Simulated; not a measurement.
Surface: Si(100) surface of dimers buckled in the p(2x2) pattern, one row of 4 dimers, 5 layers, bottom layer H-capped and fixed; cell 7.7 x 15.3 Å; about 6 Å thick over its heavy atoms, 24 atoms held; the lower dihydride is canted and the layers over it are shifted sideways by a few tenths of an Å, alike in all states. Calculation: PBE-D3(BJ) (plane waves to 420 eV, PAW). Sampling: 2x1x1 k points. The slab states were run without spin polarisation. Slab thickness, cell and mesh are as stated and are not converged limits. No zero-point or entropy terms are included.

Input file (the product of an earlier step (the adsorbed H takes a H ligand off the fragment of PH3 and the pair desorbs)):

Input for a build of the program from before 0.2:
```yaml
crystal:
  lattice:
    - [7.66715883, 0.0, 0.0]
    - [0.0, 15.33431766, 0.0]
    - [0.0, 0.0, 23.5]
  symmetry: { detect: false }
  atoms:
    - { symbol: Si, position: [0.204161567, 0.042108454, 0.336888719] }
    - { symbol: Si, position: [0.278931093, 0.290481405, 0.292128082] }
    - { symbol: Si, position: [0.495445839, 0.041809709, 0.305535387] }
    - { symbol: Si, position: [0.553360844, 0.293989022, 0.335035773] }
    - { symbol: Si, position: [0.138904904, 0.159056735, 0.273515452] }
    - { symbol: Si, position: [0.134549741, 0.421163431, 0.269483378] }
    - { symbol: Si, position: [0.61184823, 0.174113762, 0.273480282] }
    - { symbol: Si, position: [0.609442012, 0.416362737, 0.275010085] }
    - { symbol: Si, position: [0.374733405, 0.159661798, 0.208248359] }
    - { symbol: Si, position: [0.382845182, 0.410741783, 0.208510455] }
    - { symbol: Si, position: [0.874954955, 0.165833314, 0.219721218] }
    - { symbol: Si, position: [0.869381629, 0.415624901, 0.218928997] }
    - { symbol: Si, position: [0.373829261, 0.033960535, 0.151813285] }
    - { symbol: Si, position: [0.37584036, 0.284800078, 0.15231815] }
    - { symbol: Si, position: [0.874075661, 0.040996681, 0.159803992] }
    - { symbol: Si, position: [0.876123787, 0.290646515, 0.159465116] }
    - { symbol: Si, position: [0.125000671, 0.062500336, 0.101101277] }
    - { symbol: Si, position: [0.125000671, 0.312499722, 0.101101277] }
    - { symbol: Si, position: [0.624999443, 0.062500336, 0.101101277] }
    - { symbol: Si, position: [0.624999443, 0.312499722, 0.101101277] }
    - { symbol: H, position: [0.121501331, 0.159287818, 0.092188936] }
    - { symbol: H, position: [0.106647067, 0.024715153, 0.042741702] }
    - { symbol: H, position: [0.125278479, 0.409303507, 0.09245234] }
    - { symbol: H, position: [0.110649853, 0.274961697, 0.042553191] }
    - { symbol: H, position: [0.624626424, 0.159301513, 0.092425957] }
    - { symbol: H, position: [0.639279831, 0.024912749, 0.042564255] }
    - { symbol: H, position: [0.628455743, 0.409295682, 0.09221617] }
    - { symbol: H, position: [0.643263053, 0.274724973, 0.042734894] }
    - { symbol: Si, position: [0.204718287, 0.541804458, 0.325782956] }
    - { symbol: Si, position: [0.267003523, 0.792408144, 0.297575067] }
    - { symbol: Si, position: [0.516598131, 0.542965885, 0.327892924] }
    - { symbol: Si, position: [0.549333319, 0.79006588, 0.333972791] }
    - { symbol: Si, position: [0.131868639, 0.661659822, 0.268839777] }
    - { symbol: Si, position: [0.140141357, 0.925066195, 0.273813117] }
    - { symbol: Si, position: [0.602871041, 0.667944453, 0.273354619] }
    - { symbol: Si, position: [0.612915657, 0.909451136, 0.27298216] }
    - { symbol: Si, position: [0.375723884, 0.658266381, 0.207047825] }
    - { symbol: Si, position: [0.376260248, 0.909517156, 0.20815396] }
    - { symbol: Si, position: [0.865552554, 0.665598983, 0.21861096] }
    - { symbol: Si, position: [0.8771395, 0.915796301, 0.219711565] }
    - { symbol: Si, position: [0.374528907, 0.532973224, 0.150873024] }
    - { symbol: Si, position: [0.375382466, 0.783543783, 0.152102584] }
    - { symbol: Si, position: [0.874460733, 0.540862798, 0.159580491] }
    - { symbol: Si, position: [0.876340717, 0.791274531, 0.15949343] }
    - { symbol: Si, position: [0.125000671, 0.562500412, 0.101101277] }
    - { symbol: Si, position: [0.125000671, 0.812499798, 0.101101277] }
    - { symbol: Si, position: [0.624999443, 0.562500412, 0.101101277] }
    - { symbol: Si, position: [0.624999443, 0.812499798, 0.101101277] }
    - { symbol: H, position: [0.121501331, 0.659287894, 0.092188936] }
    - { symbol: H, position: [0.106647067, 0.524715229, 0.042741702] }
    - { symbol: H, position: [0.125278479, 0.909303584, 0.09245234] }
    - { symbol: H, position: [0.110649853, 0.774961773, 0.042553191] }
    - { symbol: H, position: [0.624626424, 0.659301589, 0.092425957] }
    - { symbol: H, position: [0.639279831, 0.524912825, 0.042564255] }
    - { symbol: H, position: [0.628455743, 0.909295758, 0.09221617] }
    - { symbol: H, position: [0.643263053, 0.774725049, 0.042734894] }
    - { symbol: P, position: [0.686078636, 0.55397396, 0.404577782] }
    - { symbol: H, position: [0.292997923, 0.511953685, 0.460634216] }
    - { symbol: H, position: [0.363096152, 0.476730021, 0.462806994] }
    - { symbol: H, position: [0.807874475, 0.617468904, 0.381685091] }
basis:
  ecutwfc: 420
  ecutrho_ratio: 4
  xc_grid: 2
kpoints:
  mp_grid: { grid: [2, 1, 1], shift: [0.5, 0.0, 0.0] }
hamiltonian:
  xc: pbe
  dispersion: d3bj
  pseudopotentials: { kind: paw }
scf:
  n_bands: 106
  occupations: { method: fermi_dirac, width: 0.01 }
  lower_state_search: "off"
output:
  forces: true
efield:
  axis: 3
  dipole_correction: true
  ramp_position: 0.783
  ramp_width: 0.04
relax:
  f_tol: 0.03
  max_steps: 90
  adjacent_minimum: "off"
  escape_saddle: false
  constraints:
    - { sites: [16, 17, 18, 19, 20, 21, 22, 23, 24, 25, 26, 27, 44, 45, 46, 47, 48, 49, 50, 51, 52, 53, 54, 55] }
```

Output, shortened:

```
Relaxation: its limit of steps is 90 (relax.max_steps)
WARN dft: RAYON_NUM_THREADS=8 ignored (pool sized by the plan → 8); use --threads N
Pseudopotential: Si, paw, valence charge 4
Pseudopotential: H, paw, valence charge 1
Pseudopotential: P, paw, valence charge 5
Basis set: ecut = 420 eV, 54065 PW (Γ), exchange–correlation on 108×216×320 points (8 copies of the dense FFT grid, shifted against one another)
Bands: 106, of which v1, the nominal top of the filled ones, is band 92 counted from 1 (91 counted from 0)
Symmetry: 1 space group operations
k-points: 1 of 2 (time reversal used)
Initial density: superposition of atomic densities (neutral atoms: chi_scale 0, normalization atom), corrected by the library's trained network
Initial wavefunctions: pseudopotential atomic-orbital guess
Eigensolver: davidson
Functional: x = pbe(κ = 0.804, μ = 0.219515), c = pbe(β = 0.066725)
SCF iter   1: F=—  HF=-26487.339429 eV  |F-HF|=—  |Δ(HF+E_count)|=         —  Δρ=2.62e-3  dr2=7.36e-1  ethr=1.77e-3  p=-0.594 e·Å  D=-3.89e-2 V/Å  ΔV_dip=0.91 eV  dr2_dipole=1.52e-1  ⟨swp⟩=10.0  Hψ=641  notcnv=0  defer=2
SCF iter   2: F=—  HF=-26487.259883 eV  |F-HF|=—  |Δ(HF+E_count)|=   7.95e-2  Δρ=1.40e-3  dr2=3.13e-1  ethr=4.00e-4  p=-0.209 e·Å  D=-1.37e-2 V/Å  ΔV_dip=0.32 eV  dr2_dipole=7.65e-2  ⟨swp⟩=4.0  Hψ=177  notcnv=0  defer=8
SCF iter   3: F=—  HF=-26487.237022 eV  |F-HF|=—  |Δ(HF+E_count)|=   2.29e-2  Δρ=1.15e-3  dr2=1.44e-1  ethr=1.70e-4  p=-0.391 e·Å  D=-2.56e-2 V/Å  ΔV_dip=0.60 eV  dr2_dipole=2.97e-2  ⟨swp⟩=4.0  Hψ=148  notcnv=0  defer=8
SCF iter   4: F=—  HF=-26487.278540 eV  |F-HF|=—  |Δ(HF+E_count)|=   4.15e-2  Δρ=2.85e-3  dr2=9.25e-1  ethr=7.83e-5  p=-0.290 e·Å  D=-1.90e-2 V/Å  ΔV_dip=0.45 eV  dr2_dipole=2.66e-2  ⟨swp⟩=4.0  Hψ=145  notcnv=0  defer=8  recentre
SCF iter   5: F=—  HF=-26487.233955 eV  |F-HF|=—  |Δ(HF+E_count)|=   4.46e-2  Δρ=8.58e-4  dr2=7.49e-2  ethr=7.83e-5  p=-0.343 e·Å  D=-2.24e-2 V/Å  ΔV_dip=0.53 eV  dr2_dipole=1.05e-2  ⟨swp⟩=3.0  Hψ=113  notcnv=0  defer=8
SCF iter   6: F=—  HF=-26487.231827 eV  |F-HF|=—  |Δ(HF+E_count)|=   2.13e-3  Δρ=2.13e-4  dr2=3.10e-3  ethr=4.07e-5  p=-0.300 e·Å  D=-1.96e-2 V/Å  ΔV_dip=0.46 eV  dr2_dipole=6.25e-4  ⟨swp⟩=2.0  Hψ=102  notcnv=0  defer=8
SCF iter   7: F=—  HF=-26487.232983 eV  |F-HF|=—  |Δ(HF+E_count)|=   1.16e-3  Δρ=1.04e-4  dr2=9.40e-4  ethr=1.69e-6  p=-0.282 e·Å  D=-1.85e-2 V/Å  ΔV_dip=0.43 eV  dr2_dipole=5.94e-6  ⟨swp⟩=3.0  Hψ=150  notcnv=0  defer=8
SCF iter   8: F=—  HF=-26487.233006 eV  |F-HF|=—  |Δ(HF+E_count)|=   2.36e-5  Δρ=2.65e-5  dr2=4.50e-5  ethr=5.11e-7  p=-0.281 e·Å  D=-1.84e-2 V/Å  ΔV_dip=0.43 eV  dr2_dipole=3.47e-6  ⟨swp⟩=2.0  Hψ=189  notcnv=0  defer=8
SCF 1 converged in 9 iterations: F = -26487.233001 eV  dr2 = 1.68e-5
relax step   1: F+E_penalty+E_count = -26487.23300050 eV  Δ(F+E_penalty+E_count) = +0.000e0 eV  max|allowed force component| = 9.218e-1 eV/Å  Δτ_max = 0.0000 Å  (9 SCF iters, accepted)
Initial density: handed on by an earlier stage of this run
Initial wavefunctions: those handed on with the density
SCF iter   1: F=—  HF=-26487.631393 eV  |F-HF|=—  |Δ(HF+E_count)|=         —  Δρ=2.57e-3  dr2=3.83e-1  ethr=1.91e-4  p=-0.280 e·Å  D=-1.83e-2 V/Å  ΔV_dip=0.43 eV  dr2_dipole=8.57e-3  ⟨swp⟩=3.0  Hψ=458  notcnv=0  defer=8
[...]
WARN: dispersion: an atom stands within reach of a switch of its C6 between two reference coordination numbers of its element …
relax step   2: F+E_penalty+E_count = -26487.60267953 eV  Δ(F+E_penalty+E_count) = -3.697e-1 eV  max|allowed force component| = 4.943e-1 eV/Å  Δτ_max = 0.1960 Å  (8 SCF iters, accepted)
relax step   3: F+E_penalty+E_count = -26487.74886480 eV  Δ(F+E_penalty+E_count) = -1.462e-1 eV  max|allowed force component| = 4.694e-1 eV/Å  Δτ_max = 0.1911 Å  (9 SCF iters, accepted)
relax step   4: F+E_penalty+E_count = -26487.82378784 eV  Δ(F+E_penalty+E_count) = -7.492e-2 eV  max|allowed force component| = 5.421e-1 eV/Å  Δτ_max = 0.1927 Å  (6 SCF iters, accepted)
relax step   5: F+E_penalty+E_count = -26487.88526671 eV  Δ(F+E_penalty+E_count) = -6.148e-2 eV  max|allowed force component| = 9.608e-1 eV/Å  Δτ_max = 0.1934 Å  (6 SCF iters, accepted)
relax step   6: F+E_penalty+E_count = -26487.93067072 eV  Δ(F+E_penalty+E_count) = -4.540e-2 eV  max|allowed force component| = 6.353e-1 eV/Å  Δτ_max = 0.2000 Å  (6 SCF iters, accepted)
relax step   7: F+E_penalty+E_count = -26487.97070448 eV  Δ(F+E_penalty+E_count) = -4.003e-2 eV  max|allowed force component| = 2.843e-1 eV/Å  Δτ_max = 0.2000 Å  (6 SCF iters, accepted)
relax step   8: F+E_penalty+E_count = -26487.89207327 eV  Δ(F+E_penalty+E_count) = +7.863e-2 eV  max|allowed force component| = 5.415e-1 eV/Å  Δτ_max = 0.2000 Å  (8 SCF iters, rejected (line sea
relax step   9: F+E_penalty+E_count = -26487.99190916 eV  Δ(F+E_penalty+E_count) = -2.120e-2 eV  max|allowed force component| = 1.618e-1 eV/Å  Δτ_max = 0.0975 Å  (10 SCF iters, accepted)
relax step  10: F+E_penalty+E_count = -26487.99587020 eV  Δ(F+E_penalty+E_count) = -3.961e-3 eV  max|allowed force component| = 6.698e-2 eV/Å  Δτ_max = 0.0974 Å  (7 SCF iters, accepted)
relax step  11: F+E_penalty+E_count = -26487.99906218 eV  Δ(F+E_penalty+E_count) = -3.192e-3 eV  max|allowed force component| = 3.717e-2 eV/Å  Δτ_max = 0.1247 Å  (9 SCF iters, accepted)
relax step  12: F+E_penalty+E_count = -26488.00029437 eV  Δ(F+E_penalty+E_count) = -1.232e-3 eV  max|allowed force component| = 2.179e-1 eV/Å  Δτ_max = 0.1860 Å  (9 SCF iters, accepted)
relax step  13: F+E_penalty+E_count = -26488.00164467 eV  Δ(F+E_penalty+E_count) = -1.350e-3 eV  max|allowed force component| = 1.032e-1 eV/Å  Δτ_max = 0.0377 Å  (5 SCF iters, accepted)
relax step  14: F+E_penalty+E_count = -26487.99374896 eV  Δ(F+E_penalty+E_count) = +7.896e-3 eV  max|allowed force component| = 1.389e-1 eV/Å  Δτ_max = 0.0499 Å  (7 SCF iters, rejected (line sea
relax step  15: F+E_penalty+E_count = -26488.00212967 eV  Δ(F+E_penalty+E_count) = -4.850e-4 eV  max|allowed force component| = 2.010e-2 eV/Å  Δτ_max = 0.0241 Å  (8 SCF iters, accepted)
relax step  16: F+E_penalty+E_count = -26488.00238688 eV  Δ(F+E_penalty+E_count) = -2.572e-4 eV  max|allowed force component| = 2.520e-2 eV/Å  Δτ_max = 0.0387 Å  (8 SCF iters, accepted)
relax step  17: F+E_penalty+E_count = -26488.00248124 eV  Δ(F+E_penalty+E_count) = -9.436e-5 eV  max|allowed force component| = 7.284e-2 eV/Å  Δτ_max = 0.0500 Å  (8 SCF iters, accepted)
relax step  18: F+E_penalty+E_count = -26488.00258828 eV  Δ(F+E_penalty+E_count) = -1.070e-4 eV  max|allowed force component| = 3.031e-2 eV/Å  Δτ_max = 0.0076 Å  (4 SCF iters, accepted)
relax step  19: F+E_penalty+E_count = -26488.00268852 eV  Δ(F+E_penalty+E_count) = -1.002e-4 eV  max|allowed force component| = 1.125e-2 eV/Å  Δτ_max = 0.0325 Å  (7 SCF iters, accepted)
relax step  20: F+E_penalty+E_count = -26488.00279934 eV  Δ(F+E_penalty+E_count) = -1.108e-4 eV  max|allowed force component| = 2.756e-2 eV/Å  Δτ_max = 0.0572 Å  (8 SCF iters, accepted)
[...]
  atom  59  H      0.02718235     0.00094876     0.00065284
  atom  60  H      0.00113366     0.00166434    -0.00103621
  max |Σ_I F_I| component: 4.43e-5 eV/Å
--- Relaxed structure (20 steps of the walk, 18 accepted, 0 SCFs on fresh bases) ---
  atoms:
    - { symbol: Si, position: [0.207209, 0.042366, 0.335235] }
    - { symbol: Si, position: [0.260818, 0.291506, 0.305339] }
[... 44 such lines left out]
    - { symbol: Si, position: [0.624999, 0.562500412, 0.101101] }
    - { symbol: Si, position: [0.624999, 0.812500, 0.101101] }
    - { symbol: H, position: [0.121501, 0.659288, 0.092189] }
    - { symbol: H, position: [0.106647, 0.524715229, 0.042742] }
    - { symbol: H, position: [0.125278, 0.909304, 0.09245234] }
    - { symbol: H, position: [0.110650, 0.774962, 0.042553191] }
    - { symbol: H, position: [0.624626, 0.659301589, 0.092425957] }
    - { symbol: H, position: [0.639280, 0.524913, 0.042564] }
    - { symbol: H, position: [0.628456, 0.909296, 0.09221617] }
    - { symbol: H, position: [0.643263053, 0.774725, 0.042734894] }
    - { symbol: P, position: [0.789731, 0.536950, 0.389207] }
    - { symbol: H, position: [0.359885, 0.503953, 0.454465] }
    - { symbol: H, position: [0.458406, 0.504162, 0.454657] }
    - { symbol: H, position: [0.788170, 0.630173, 0.396476] }
```
